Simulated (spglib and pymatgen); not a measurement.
Space group I4/mcm (No. 140); a = b = 8.136 Å, c = 7.132 Å, α = β = γ = 90.00°

```json
[
 {"atom": "K", "site": "4a", "symmetry": "422", "x": "0.0000", "y": "0.0000", "z": "0.2500"},
 {"atom": "Tl", "site": "4b", "symmetry": "-42m", "x": "0.0000", "y": "0.5000", "z": "0.2500"},
 {"atom": "Se", "site": "8h", "symmetry": "m.2m", "x": "0.3236", "y": "0.1764", "z": "0.0000"}
]
```

Question: Decompose the zone-centre vibrations into irreducible representations and say which are IR or Raman active.

Answer: Point group 4/mmm, 8 atoms in the primitive cell, 24 modes. Γ = A1g + 2A2g + B1g + 2B2g + 3Eg + 3A2u + B1u + 4Eu. Acoustic: A2u + Eu. IR active: 2A2u + 3Eu. Raman active: A1g + B1g + 2B2g + 3Eg. Silent: 2A2g + B1u. (Labels as in phonopy's character tables, standard setting.)

The structure is the DFT-relaxed one (GGA, GGA+U or r2SCAN) of Materials Project entry mp-1211225. (spglib and pymatgen; tolerance 0.01 Å.)
